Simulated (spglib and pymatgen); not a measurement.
Space group Pnma (No. 62); a = 5.543 Å, b = 7.877 Å, c = 5.575 Å, α = β = γ = 90.00°

| atom | site | symmetry | x | y | z |
|---|---|---|---|---|---|
| Sr | 4c | .m. | 0.0224 | 0.2500 | 0.9966 |
| Ru | 4b | -1 | 0.0000 | 0.0000 | 0.5000 |
| O | 8d | 1 | 0.2209 | 0.5287 | 0.2210 |
| O | 4c | .m. | 0.4963 | 0.2500 | 0.0552 |

With the formal charges Sr +2, Ru +4, O -2, give the electrostatic site potentials and the Ewald energy per formula unit.

Ewald energy -180.21 eV per SrRuO3 (-17387 kJ/mol). Potentials: Sr (4c) -20.31 V, Ru (4b) -44.54 V, O (8d) 23.61 V, O (4c) 23.60 V (zero of potential: the cell average). This is the point-charge term alone, without repulsion, polarisation or covalency.

The structure is the DFT-relaxed one (GGA, GGA+U or r2SCAN) of Materials Project entry mp-22390. Analysis: spglib and pymatgen, 0.01 Å.
